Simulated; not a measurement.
Defect: interstitial K in corundum, charge state +1. Calculation: PBE, PAW (plane waves to 420 eV).

Settings of the input:

Input for a build of the program from before 0.2:
```yaml
basis:
  ecutwfc: 420
  ecutrho_ratio: 4
  xc_grid: 2
kpoints:
  mp_grid: { grid: [1, 1, 1] }
hamiltonian:
  xc: pbe
  dispersion: none
  pseudopotentials: { kind: paw }
total_charge: 1
scf:
  occupations: { method: fermi_dirac, width: 0.01 }
  n_bands: 314
  lower_state_search: "off"
neb:
  images: 5
  f_tol: 0.05
  max_iterations: 50
  parallel_images: "off"
  order_check: false
```

End of the output, shortened:

```
SCF 241 converged in 6 iterations: F = -68371.501485 eV  dr2 = 3.56e-8
SCF 242 converged in 5 iterations: F = -68373.148196 eV  dr2 = 8.48e-8
NEB iter  48: max|band force component| = 2.537e-1 eV/Å  barrier→ = 2.7703 eV  barrier← = 2.7703 eV  CI = image 4  Δτ_max = 0.0391 Å  (31 SCF iters)
SCF 243 converged in 7 iterations: F = -68373.228421 eV  dr2 = 5.57e-9
SCF 244 converged in 7 iterations: F = -68372.832281 eV  dr2 = 3.10e-8
SCF 245 converged in 7 iterations: F = -68372.665874 eV  dr2 = 1.06e-8
SCF 246 converged in 5 iterations: F = -68371.501481 eV  dr2 = 8.26e-8
SCF 247 converged in 5 iterations: F = -68373.157059 eV  dr2 = 2.03e-8
NEB iter  49: max|band force component| = 1.669e-1 eV/Å  barrier→ = 2.7703 eV  barrier← = 2.7703 eV  CI = image 4  Δτ_max = 0.0254 Å  (31 SCF iters)
SCF 248 converged in 6 iterations: F = -68373.197049 eV  dr2 = 5.48e-8
SCF 249 converged in 7 iterations: F = -68372.828668 eV  dr2 = 1.23e-8
SCF 250 converged in 6 iterations: F = -68372.676403 eV  dr2 = 3.81e-8
SCF 251 converged in 4 iterations: F = -68371.501526 eV  dr2 = 9.70e-8
SCF 252 converged in 4 iterations: F = -68373.157871 eV  dr2 = 4.51e-8
NEB iter  50: max|band force component| = 9.010e-2 eV/Å  barrier→ = 2.7702 eV  barrier← = 2.7702 eV  CI = image 4  Δτ_max = 0.0250 Å  (27 SCF iters)
Free energy (F): -68373.157871 eV
Harris-Foulkes:  -68373.157871 eV  (|F-HF|=8.35e-9)
Internal energy: -68373.157871 eV  (E = F + TS)
E sigma→0 (E₀):  -68373.157871 eV
Fermi energy:    10.711384 eV
  max |Σ_I F_I| component: 4.49e-5 eV/Å
  band table: 314 bands, the self-consistency loop's own, not solved further and not probed for missing levels
```

Q: The run ended here. Did the program accept it as a result?

A: No. It said: NEB band did not converge after 50 iterations: max|band force component| = 9.01e-2 eV/Å (threshold 5.0e-2); raise `neb.max_iterations` in a new run, which can start from the last band evaluated (`neb.initial_path`, with `crystal.atoms` and `neb.final_atoms` set to its first and last images), add images, or start from endpoints closer to local minima.
